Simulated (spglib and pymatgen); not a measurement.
Simulated powder pattern, Cu Kα1, λ = 1.54056 Å (kinematic, ideal powder, no thermal factors, no anomalous dispersion; the 14 strongest lines at most, above 1 %, up to 2θ = 90°):

```
2θ (°)  I/Imax (%)
------  ----------
16.93           77
32.55           21
36.91          100
47.96           59
52.41          5.6
58.08           27
60.96           12
63.07           17
69.18          2.7
70.84           12
72.13          2.5
78.56           11
81.39          4.8
82.02          7.9
```

Task: Pick the candidate that matches the pattern.
(A) MnCuO2, C2/m (No. 12), a = 5.5752 Å, b = 2.8928 Å, c = 5.8746 Å, α = γ = 90.00°, β = 103.97°
(B) Li2MnO3, C2/m (No. 12), a = 4.9040 Å, b = 8.4805 Å, c = 4.9842 Å, α = γ = 90.00°, β = 109.44°
(C) Li2MnO2, P-3m1 (No. 164), a = b = 3.1735 Å, c = 5.2335 Å, α = β = 90.00°, γ = 120.00°
(D) Mn(AsO3)2, P-31m (No. 162), a = b = 4.8130 Å, c = 4.6815 Å, α = β = 90.00°, γ = 120.00°

Result: C, Li2MnO2, P-3m1 (No. 164), a = b = 3.1735 Å, c = 5.2335 Å, α = β = 90.00°, γ = 120.00°

Other candidates: Mn(AsO3)2, DFT-relaxed, Materials Project mp-19409; Li2MnO3, DFT-relaxed, Materials Project mp-18988; MnCuO2, DFT-relaxed, Materials Project mp-510589.

The structure is the DFT-relaxed one (GGA, GGA+U or r2SCAN) of Materials Project entry mp-19279. Analysis: spglib and pymatgen, 0.01 Å.
